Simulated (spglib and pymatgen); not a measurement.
This cell was written in a non-standard basis with a shifted origin.

```cif
data_Cr4Ge8Li4O24
_chemical_formula_sum 'Cr4 Ge8 Li4 O24'
_space_group_name_H-M_alt 'P 1'
_space_group_IT_number 1
_cell_length_a 9.97992
_cell_length_b 10.40336
_cell_length_c 8.86930
_cell_angle_alpha 148.489
_cell_angle_beta 90.000
_cell_angle_gamma 99.783
loop_
_space_group_symop_operation_xyz
  'x, y, z'
loop_
_atom_site_label
_atom_site_type_symbol
_atom_site_fract_x
_atom_site_fract_y
_atom_site_fract_z
_atom_site_occupancy
Cr1 Cr 0.71483 0.58486 0.36744 1
Cr2 Cr 0.21143 0.65886 0.94144 1
Cr3 Cr 0.71483 0.08486 0.04984 1
Cr4 Cr 0.21143 0.15886 0.62384 1
Ge1 Ge 0.01763 0.60006 0.56504 1
Ge2 Ge 0.41643 0.09756 0.87694 1
Ge3 Ge 0.50983 0.14616 0.42554 1
Ge4 Ge 0.90863 0.64366 0.10864 1
Ge5 Ge 0.01763 0.10006 0.88264 1
Ge6 Ge 0.90863 0.14366 0.42624 1
Ge7 Ge 0.41643 0.59756 0.56574 1
Ge8 Ge 0.50983 0.64616 0.11434 1
Li1 Li 0.72143 0.09356 0.70384 1
Li2 Li 0.72143 0.59356 0.73084 1
Li3 Li 0.20483 0.15016 0.26044 1
Li4 Li 0.20483 0.65016 0.28744 1
O1 O 0.07613 0.82566 0.63764 1
O2 O 0.07613 0.32566 0.26124 1
O3 O 0.34623 0.76266 0.59494 1
O4 O 0.09463 0.75956 0.88784 1
O5 O 0.60583 0.19806 0.98794 1
O6 O 0.82743 0.97706 0.76924 1
O7 O 0.83163 0.48416 0.11244 1
O8 O 0.83163 0.98416 0.10344 1
O9 O 0.32043 0.54566 0.00334 1
O10 O 0.82743 0.47706 0.43244 1
O11 O 0.57723 0.15826 0.25734 1
O12 O 0.85013 0.41806 0.73004 1
O13 O 0.58003 0.98106 0.39634 1
O14 O 0.34903 0.08546 0.68454 1
O15 O 0.34623 0.26266 0.17794 1
O16 O 0.09883 0.76666 0.22204 1
O17 O 0.34903 0.58546 0.73394 1
O18 O 0.85013 0.91806 0.35364 1
O19 O 0.32043 0.04566 0.33554 1
O20 O 0.09883 0.26666 0.55884 1
O21 O 0.57723 0.65826 0.30674 1
O22 O 0.09463 0.25956 0.87884 1
O23 O 0.60583 0.69806 0.65574 1
O24 O 0.58003 0.48106 0.81334 1
```

Question: Find the space group, the conventional cell and the occupied Wyckoff positions.

Answer: Monoclinic, point group 2/m, Pearson symbol mP40; the primitive cell holds 40 atoms. Sites, in one of the equivalent choices of origin:

Space group P2₁/c (No. 14); a = 9.6892 Å, b = 8.8693 Å, c = 5.4374 Å, α = 90.00°, β = 103.08°, γ = 90.00°

| atom | site | symmetry | x | y | z |
|---|---|---|---|---|---|
| Li | 4e | 1 | 0.2583 | 0.0135 | 0.0366 |
| Cr | 4e | 1 | 0.2517 | 0.6588 | 0.0387 |
| Ge | 4e | 1 | 0.0467 | 0.1556 | 0.2724 |
| Ge | 4e | 1 | 0.4455 | 0.3412 | 0.1737 |
| O | 4e | 1 | 0.1427 | 0.6661 | 0.3165 |
| O | 4e | 1 | 0.1141 | 0.9753 | 0.3277 |
| O | 4e | 1 | 0.1169 | 0.2085 | 0.0077 |
| O | 4e | 1 | 0.6357 | 0.3316 | 0.2409 |
| O | 4e | 1 | 0.6315 | 0.0045 | 0.2438 |
| O | 4e | 1 | 0.3870 | 0.1882 | 0.3408 |

Coordinates from mp-21549 of the Materials Project (computed, not measured). (spglib and pymatgen; tolerance 0.01 Å.)
